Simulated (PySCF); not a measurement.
B(AsH2)(OH)(OMe) (CH6AsBO2), SMILES COB(O)[AsH2]. Atoms are numbered in the order given.

```xyz
11

B     -0.2106     0.4026    -0.4703
As     0.3780    -0.4661     1.3030
H     -0.5472    -1.6591     1.1318
H     -0.6347     0.2951     2.1538
O     -0.5959     1.7060    -0.6003
H     -0.6588     2.1736     0.2400
O     -0.1082    -0.3697    -1.5765
C     -0.4121     0.1632    -2.8585
H     -0.2456    -0.6304    -3.5999
H     -1.4616     0.4955    -2.9122
H      0.2343     1.0237    -3.0955
```
Charge 0, spin multiplicity 1.

The structure is a stationary point at r2SCAN-D4/def2-SVP. The structure was generated by enumeration, and PubChem lists no compound with its InChIKey, so it may never have been made. The values are those of a single conformer.

These are PBE0/pcSseg-1 (PySCF) values and carry that method's errors.

GIAO shieldings, no solvent; atoms listed in one row are averaged. δ = σ(ref) − σ: ¹¹B against BF3 (σ = 88.8 ppm); ⁷⁵As against AsH3 (σ = 1910.2 ppm); ¹H against TMS (σ = 31.56 ppm); ¹⁷O against H2O (σ = 334.2 ppm); ¹³C against TMS (σ = 186.3 ppm), references at their B3LYP-D3(BJ)/def2-TZVP geometries, non-relativistic.

Computed chemical shifts:
```tsv
nucleus	atoms	count	δ (ppm)
¹¹B	B1	1	23.3
⁷⁵As	As2	1	-0.6
¹H	H6	1	4.61
¹H	H9, H10, H11	3	4.02
¹H	H3	1	2.56
¹H	H4	1	1.84
¹⁷O	O5	1	166.8
¹⁷O	O7	1	123.0
¹³C	C8	1	55.0
```
